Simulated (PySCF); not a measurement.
C3H7Ga. Atoms are numbered in the order given.

```xyz
11

Ga    -0.3044    -0.3372     0.0000
H     -1.8708    -0.1995     0.0000
C      0.5594    -2.0999     0.0000
H      0.2408    -2.6794     0.8828
H      0.2408    -2.6794    -0.8828
H      1.6583    -2.0429     0.0000
C      0.6933     1.3422     0.0000
C      0.0532     2.5262     0.0000
H      1.7934     1.3657     0.0000
H      0.5823     3.4898     0.0000
H     -1.0435     2.5876     0.0000
```
Charge 0, spin multiplicity 1.

The structure is a stationary point at r2SCAN-D4/def2-SVP. The structure was generated by enumeration; whether it is a known compound was not checked. Other conformers were not sampled.

Calculation: B3LYP/pcSseg-1 (PySCF).

GIAO shieldings, no solvent; atoms listed in one row are averaged. δ = σ(ref) − σ: ¹H against TMS (σ = 31.68 ppm); ¹³C against TMS (σ = 181.3 ppm), references at their B3LYP-D3(BJ)/def2-TZVP geometries, non-relativistic.

Computed chemical shifts:
| nucleus | atoms | count | δ (ppm) |
|---|---|---|---|
| ¹H | H9 | 1 | 7.35 |
| ¹H | H10 | 1 | 7.19 |
| ¹H | H11 | 1 | 6.71 |
| ¹H | H2 | 1 | 6.13 |
| ¹H | H4, H5, H6 | 3 | 0.61 |
| ¹³C | C7 | 1 | 161.6 |
| ¹³C | C8 | 1 | 155.2 |
| ¹³C | C3 | 1 | 1.0 |
